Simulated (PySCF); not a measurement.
Gas-phase reaction: 2 SnCl3 + SnH3Cl → 3 SnHCl + 4 Cl

Method: PySCF energies plus ideal-gas RRHO corrections (1 bar). † marks an energy on the PBE0/def2-TZVP geometry and frequencies; other levels use their own. MP2 freezes the core. Open shells (unrestricted): SnCl3 (multiplicity 2), Cl (multiplicity 2, electronic degeneracy 6); the rest are closed-shell singlets. Spin-orbit splitting is ignored; it lowers the true energy and changes the entropy of Cl. Sn: scalar-relativistic def2 core potential, no spin-orbit coupling. SnCl3, SnH3Cl, SnHCl: computed as isolated molecules; such fragments, hydroxides, amides, oligomers or adducts are transient or little studied in the gas. MP2 isn't extrapolated to the basis-set limit; its ΔH°(298 K) is 1068.6 kJ in def2-SVP and 1117.2 kJ in def2-TZVPP. The harmonic model lacks anharmonicity and excited electronic states, which grow with temperature; levels with a mode under 35 cm⁻¹ are left out. Soft modes under 120 cm⁻¹ make the harmonic entropy rough for SnCl3.

ΔH° and ΔS° at 298 K: BLYP/def2-TZVP† 994 kJ, 516 J/K; M06-2X/def2-TZVP† 1168 kJ, 516 J/K; MP2/def2-SVP† 1069 kJ, 516 J/K; PBE0/def2-QZVP† 1114 kJ, 516 J/K; PBE0/def2-TZVP 1111 kJ, 516 J/K.

Question: With the heat capacities included, give log10 K (1 bar) at 500, 600, 800, 1200, 1800 K from BLYP/def2-TZVP†, M06-2X/def2-TZVP†, MP2/def2-SVP†, PBE0/def2-QZVP†, PBE0/def2-TZVP.

Answer: 
| T (K) | BLYP/def2-TZVP† | M06-2X/def2-TZVP† | MP2/def2-SVP† | PBE0/def2-QZVP† | PBE0/def2-TZVP |
|---|---|---|---|---|---|
| 500 | -77.0 | -95.0 | -84.7 | -89.4 | -89.1 |
| 600 | -59.7 | -74.7 | -66.1 | -70.0 | -69.8 |
| 800 | -38.1 | -49.4 | -42.9 | -45.9 | -45.7 |
| 1200 | -16.6 | -24.1 | -19.8 | -21.7 | -21.6 |
| 1800 | -2.3 | -7.3 | -4.5 | -5.8 | -5.7 |
